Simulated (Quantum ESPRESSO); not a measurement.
# How field gradients follow strain in RbBr (Fm-3m)

```
CELL_PARAMETERS angstrom
      0.00000     3.45595     3.45595
      3.45595     0.00000     3.45595
      3.45595     3.45595     0.00000
ATOMIC_POSITIONS crystal
  Rb 0.00000 0.00000 0.00000
  Br 0.50000 0.50000 0.50000
```
The cell was made here from a computed Materials Project entry: atoms relaxed in the unchanged cell (PBE without dispersion, pw.x of a modified build of Quantum ESPRESSO, symmetry kept). The parent is RbBr in Fm-3m; whether this form has been observed was not checked. Stability against distortions was not tested.

The last row's change in full: strained by +2 % along the cube axis and by -1 % across it, atoms relaxed (PBE, pw.x of Quantum ESPRESSO); the other rows go along the same path.

Method: field gradients by a PBE PAW density (pw.x of Quantum ESPRESSO, JTH datasets) with the all-electron reconstruction of Petrilli and co-workers, 20 Ha, k-mesh 6×6×6 through Γ. Values are those of the named site's first atom. Cores are frozen. Against all-electron runs on small test molecules, this scheme's |Vzz| missed by −5 % on Br. Rb had no test against all-electron runs. The structure is static (0 K, no zero-point motion).

```
axial strain (%)  Vzz Rb (a.u.)  Vzz Br (a.u.)
----------------  -------------  -------------
-2                       -0.119         -0.072
-1                       -0.058         -0.035
0                         0.000          0.000
+1                        0.056          0.032
+2                        0.111          0.063
```

As single numbers, gradients under 0.02 a.u. lie near what cutoff and mesh leave (some 0.003 a.u. in our sweeps); these rows share cutoff and mesh counts, so their differences are steadier.
